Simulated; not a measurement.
**AgS (built on the sites of a database entry of CuO): the cell at rest**

Aim: bring AgS (built on the sites of a database entry of CuO) to small forces and stress, as phonons need.

Calculated with an electronic-structure code; DFT LDA, scalar-relativistic, plane waves, PAW.

This is a report of a sequence of runs, with most program output left out.

The structure was built from a prototype and need not be the compound's stable phase.

## 1. The structure

It takes space group Fm-3m (No. 225, cubic). The conventional cell has a = 4.819 Å, b = 4.819 Å, c = 4.819 Å, α = 90.00°, β = 90.00°, γ = 90.00°. Nearest to Ag lie 6 S at 2.41 Å. Nearest to S lie 6 Ag at 2.41 Å. Farther neighbours and most contacts between anions are not listed.

As a file:

```cif
data_structure
_symmetry_space_group_name_H-M 'P 1'
_symmetry_Int_Tables_number 1
_cell_length_a 3.4074
_cell_length_b 3.4074
_cell_length_c 3.4074
_cell_angle_alpha 60.000
_cell_angle_beta 60.000
_cell_angle_gamma 60.000
_cell_volume 27.97
loop_
_atom_site_label
_atom_site_type_symbol
_atom_site_fract_x
_atom_site_fract_y
_atom_site_fract_z
_atom_site_occupancy
Ag1 Ag 0.00000 0.00000 0.00000 1
S2 S 0.50000 0.50000 0.50000 1
```

## 2. A coarse first look

First a cheap look: the gap decides the mesh and the occupations, the pressure tells how far the cell has to move.

input.yaml

```yaml
crystal:
  lattice:
    - [0.0, 2.40937, 2.40937]
    - [2.40937, 0.0, 2.40937]
    - [2.40937, 2.40937, 0.0]
  atoms:
    - { symbol: Ag, position: [0.0, 0.0, 0.0] }
    - { symbol: S, position: [0.5, 0.5, 0.5] }
kpoints:
  mp_grid: { grid: [6, 6, 6] }
hamiltonian:
  xc: lda
scf:
  occupations: { method: gaussian, width: 0.1 }
output:
  forces: true
  stress: true
  eigenvalues: true
```

The run is started by

```bash
dft run input.yaml --threads 8 --pin off --max-ram 14336MiB --backend cpu --events-out ev --progress --plain --runs-dir out
```

It took 0.28 s on 8 threads of Arm Neoverse V2, shared host; peak memory 0.27 GiB; 0.82 s of CPU time.

This run has no spin polarisation although its electron count is odd.

This step gave:

* pressure: 34.21 GPa
* volume per atom: 13.99 Å³
* gap on the k-mesh: 0 eV

The coarse mesh shows no gap and a pressure of 34.2 GPa.

## 3. Coarse relaxation

The start is far from rest, so a relaxation with loose tolerances brings it close first.

Changes to input.yaml since step 2:

```diff
@@ -9,3 +9,3 @@
 kpoints:
-  mp_grid: { grid: [6, 6, 6] }
+  mp_grid: { grid: [8, 8, 8] }
 hamiltonian:
@@ -18 +18,6 @@
   eigenvalues: true
+relax:
+  adjacent_minimum: "off"
+  f_tol: 0.05
+  max_steps: 80
+  cell: { stress_tol: 0.5 }
```

Elapsed: 1.1 s, on 8 threads; peak memory 0.31 GiB; 5 s of CPU time.

The steps of the relaxation:

```csv
step,energy less that of the first step (eV),largest force component (eV/Å),pressure (GPa),volume (Å³)
1,0.0000,0.0000,33.67,27.97
2,-0.4743,0.0000,5.35,32.27
3,-0.4943,0.0000,1.44,33.23
4,-0.4960,0.0000,0.10,33.60
5*,-0.4976,0.0000,0.21,33.60
```

Relaxation steps marked * repeat the geometry before them on a plane-wave basis chosen anew for their cell, so energy and pressure can jump there.

The run keeps the 48 symmetry operations that it works with, so distortions that break them were not tested.

```csv
"conventional cell, symmetrised",before,after,change
a (Å),4.819,5.122,+6.3 %
b (Å),4.819,5.122,+6.3 %
c (Å),4.819,5.122,+6.3 %
volume (Å³/atom),13.99,16.80,+20.1 %
```

Final coordinates:

```xyz
2
Lattice="0.0000 2.5611 2.5611 2.5611 0.0000 2.5611 2.5611 2.5611 0.0000" Properties=species:S:1:pos:R:3 pbc="T T T"
Ag    0.0000    0.0000    0.0000
S     2.5611    2.5611    2.5611
```

This step gave:

* pressure: 0.2128 GPa
* volume per atom: 16.80 Å³

In this step the volume went from 13.99 to 16.80 Å³/atom.

## 4. Bringing the structure to rest

Harmonic phonons are second derivatives at a point where the forces vanish, and they are wanted at zero stress, so atoms and cell are relaxed first.

input.yaml

```yaml
crystal:
  lattice:
    - [0.0, 2.5611227555, 2.5611227555]
    - [2.5611227555, 0.0, 2.5611227555]
    - [2.5611227555, 2.5611227555, 0.0]
  atoms:
    - { symbol: Ag, position: [0.0, 0.0, 0.0] }
    - { symbol: S, position: [0.5, 0.5, 0.5] }
kpoints:
  mp_grid: { grid: [12, 12, 12] }
hamiltonian:
  xc: lda
scf:
  occupations: { method: gaussian, width: 0.1 }
output:
  forces: true
  stress: true
  eigenvalues: true
  write_density: true
  write_potential: true
  elf: true
  volumetric_format: npy
relax:
  adjacent_minimum: "off"
  f_tol: 0.005
  max_steps: 80
  cell: { stress_tol: 0.05 }
```

Elapsed: 1.2 s, on 8 threads; peak memory 0.35 GiB; 6.5 s of CPU time.

Step by step:

```csv
step,energy less that of the first step (eV),largest force component (eV/Å),pressure (GPa),volume (Å³)
1,0.0000,0.0000,0.39,33.60
2,-0.0001,0.0000,-0.02,33.72
3*,-0.0001,0.0000,-0.02,33.72
```

Relaxation steps marked * repeat the geometry before them on a plane-wave basis chosen anew for their cell, so energy and pressure can jump there.

Forces are held to the 48 operations that the run works with; a distortion that breaks them can't arise in this run.

```csv
"conventional cell, symmetrised",before,after,change
a (Å),5.122,5.128,+0.1 %
b (Å),5.122,5.128,+0.1 %
c (Å),5.122,5.128,+0.1 %
volume (Å³/atom),16.80,16.86,+0.4 %
```

The relaxed structure:

```xyz
2
Lattice="0.0000 2.5642 2.5642 2.5642 0.0000 2.5642 2.5642 2.5642 0.0000" Properties=species:S:1:pos:R:3 pbc="T T T"
Ag    0.0000    0.0000    0.0000
S     2.5642    2.5642    2.5642
```

This step gave:

```
pressure        : -0.02274 GPa
volume per atom : 16.86 Å³
```

ELF in the ac plane of the conventional cell at fractional y = 0.000, with atoms of Ag and S within 0.2 Å of it. It is the smooth field of the valence electrons, not physical close to the nuclei.

Values, 14 rows by 14 columns, each cell a mean:
```
0.72 0.57 0.33 0.26 0.67 0.78 0.43 0.30 0.68 0.79 0.41 0.24 0.47 0.68
0.50 0.41 0.23 0.21 0.54 0.78 0.78 0.77 0.81 0.69 0.31 0.19 0.34 0.47
0.25 0.21 0.15 0.14 0.30 0.54 0.67 0.69 0.61 0.41 0.17 0.13 0.19 0.24
0.43 0.37 0.24 0.12 0.14 0.21 0.26 0.27 0.23 0.16 0.11 0.17 0.31 0.41
0.80 0.74 0.56 0.24 0.15 0.23 0.33 0.35 0.29 0.18 0.16 0.41 0.69 0.79
0.60 0.76 0.74 0.37 0.21 0.41 0.57 0.61 0.50 0.29 0.23 0.61 0.81 0.68
0.13 0.60 0.80 0.43 0.25 0.50 0.72 0.79 0.61 0.35 0.27 0.69 0.77 0.30
0.30 0.68 0.79 0.41 0.24 0.47 0.68 0.72 0.57 0.33 0.26 0.67 0.78 0.43
0.77 0.81 0.69 0.31 0.19 0.34 0.47 0.50 0.41 0.23 0.21 0.54 0.78 0.78
0.69 0.61 0.41 0.17 0.13 0.19 0.24 0.25 0.21 0.15 0.14 0.30 0.54 0.67
0.27 0.23 0.16 0.11 0.17 0.31 0.41 0.43 0.37 0.24 0.12 0.14 0.21 0.26
0.35 0.29 0.18 0.16 0.41 0.69 0.79 0.80 0.74 0.56 0.24 0.15 0.23 0.33
0.61 0.50 0.29 0.23 0.61 0.81 0.68 0.60 0.76 0.74 0.37 0.21 0.41 0.57
0.79 0.61 0.35 0.27 0.69 0.77 0.30 0.13 0.60 0.80 0.43 0.25 0.50 0.72
```
Columns run along a (5.1 Å), rows up along c (5.1 Å), edges of the conventional cell, whose origin can differ from the input's. Atoms in or near the plane, at fractional coordinates: Ag at (0.00, 0.00), Ag at (0.50, 0.50), S at (0.50, 0.00), S at (0.00, 0.50).

Electrostatic potential energy in the ac plane of the conventional cell at fractional y = 0.000, with atoms of Ag and S within 0.2 Å of it. With pseudopotentials it is smooth inside the atoms' cores, unlike the true potential.

Ten even steps from '0' (-29 eV) to '9' (15 eV), each cell a mean:
```
01588311169730
24799632489853
78999987899987
89999988999999
57999755689986
02798411269841
20587200158721
11697300158831
24898532479963
78999877899998
89999998999998
56899865799975
12698410279841
01587212058720
```
Columns run along a (5.1 Å; values clipped at the 3rd and 97th percentile), rows up along c (5.1 Å), edges of the conventional cell, whose origin can differ from the input's. Atoms in or near the plane, at fractional coordinates: Ag at (0.00, 0.00), Ag at (0.50, 0.50), S at (0.50, 0.00), S at (0.00, 0.50).

Valence density in the ac plane of the conventional cell at fractional y = 0.000, with atoms of Ag and S within 0.2 Å of it. It is the smooth field of the valence electrons, not physical close to the nuclei.

Ten steps, logarithmic in the rise over the least value, from '0' (0 e/Å³) to '9' (18 e/Å³), each cell a mean:
```
98422333331369
75211333321146
32100122210013
21000122100011
32101245310123
33212588631233
13323799852233
33313699842233
33211467521133
22100133210012
21000112100012
53101233210124
86312333321258
98522331332379
```
Columns run along a (5.1 Å), rows up along c (5.1 Å), edges of the conventional cell, whose origin can differ from the input's. Atoms in or near the plane, at fractional coordinates: Ag at (0.00, 0.00), Ag at (0.50, 0.50), S at (0.50, 0.00), S at (0.00, 0.50).

In this step the volume went from 16.80 to 16.86 Å³/atom.

## 5. Tight relaxation

Phonons need a cell at rest on their own settings, so the relaxation is repeated with tight tolerances on forces and stress on the k mesh and occupations of the first response run.

input.yaml

```yaml
crystal:
  lattice:
    - [0.0, 2.5641949983, 2.5641949983]
    - [2.5641949983, 0.0, 2.5641949983]
    - [2.5641949983, 2.5641949983, 0.0]
  atoms:
    - { symbol: Ag, position: [0.0, 0.0, 0.0] }
    - { symbol: S, position: [0.5, 0.5, 0.5] }
kpoints:
  mp_grid: { grid: [12, 12, 12] }
hamiltonian:
  xc: lda
scf:
  occupations: { method: methfessel_paxton, width: 0.15 }
output:
  forces: true
  stress: true
  eigenvalues: true
relax:
  adjacent_minimum: "off"
  f_tol: 0.001
  max_steps: 60
  cell: { stress_tol: 0.01 }
```

Elapsed: 1.1 s, on 8 threads; peak memory 0.35 GiB; 6 s of CPU time.

Little changed from the start: no atom moved by 0.005 Å and no cell edge by 0.1 %.

This step gave:

```yaml
pressure: 0.002341 GPa
volume_per_atom: 16.85 Å³
```

The forces vanish by symmetry and the pressure is 0.002 GPa, within the tolerances set. The cell now holds 16.85 Å³/atom.

## 6. Results

```yaml
space_group_after_relaxation_within_0p01_a: Fm-3m
lattice_constant_a: 5.128 Å
lattice_constant_b: 5.128 Å
lattice_constant_c: 5.128 Å
volume_per_atom: 16.9 Å³
```

In words: The forces vanish by symmetry and the pressure is 0.002 GPa, within the tolerances set. The cell now holds 16.85 Å³/atom. The relaxation keeps the symmetry of its start, so it says nothing on stability against lower symmetry. The runs are without spin polarisation, although the cell has an odd electron count. The starting cell was built on a prototype and not taken from a measurement, so the phase need not exist.

[Logs are printed without paths, hosts, clocks, repeated set-up lines and the standing remarks that a program may print on its own settings, such as how far it seeks lower states.]

[Hosts, paths, dates, database ids (printed as entryN), source tags and the programs' standing remarks are cut or masked in the printed files.]
